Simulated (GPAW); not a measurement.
# Polarising 2H-ScI2 monolayer with a field along the normal

The dipole of the cell at several fields, atoms fixed. What does the strongest field give, and what length does the slope stand for?

Set-up. GPAW 26.7.0, plane waves (400 eV), PAW setups, PBE, 9×9 mesh, a dipole layer in the vacuum; geometry relaxed without an applied field with GPAW. The cell's area is 13.67 Å², and e/ε0 = 180.95 V Å.

What came out, but for one run:

```tsv
field (V/Å)	dipole (e Å)
−0.2	−0.0878
−0.1	−0.0439
−0.05	−0.0219
0.05	0.0219
0.1	0.0439
0.2	0.0878
0.3	?
```

To predict: What is the dipole at 0.3 V/Å?

**Working.** A line through the 6 points has the slope α = 0.439 e Å per V/Å and the intercept p₀ = −0.0000 e Å (r.m.s. residual 2.8e−05). At 0.3 V/Å it gives p = −0.0000 + 0.439 × 0.3 = 0.1317 e Å; the run gives 0.1318 e Å, so the response stays linear to 0.1 % of the induced part. Dividing by ε0 and the area: α/(ε0 A) = 0.439 × 180.95 / 13.67 = 5.81 Å, against 3.76 Å between the outer nuclei.

**Limits.** This is the electronic response alone; ions that move would add to it in polar layers. No run was spin-polarised, so magnetic states weren't tested. Spin-orbit coupling is left out, which matters for the heavier atoms here.

Measured cost of this study's runs, whether or not they are used above (GPAW, PBE, ScI2, 3 atoms, k-mesh 9×9), all on 1 thread of AMD EPYC 9B45 (Zen 5), shared host:

| run | cutoff | runs | wall time |
| --- | --- | --- | --- |
| relaxation | 600 eV | 1 | 92 s |
| whole script | 400 eV | 8 | 8.4 to 24 s each |

[Logs are printed without paths, hosts, clocks, repeated set-up lines and the standing remarks that a program may print on its own settings, such as how far it seeks lower states.]
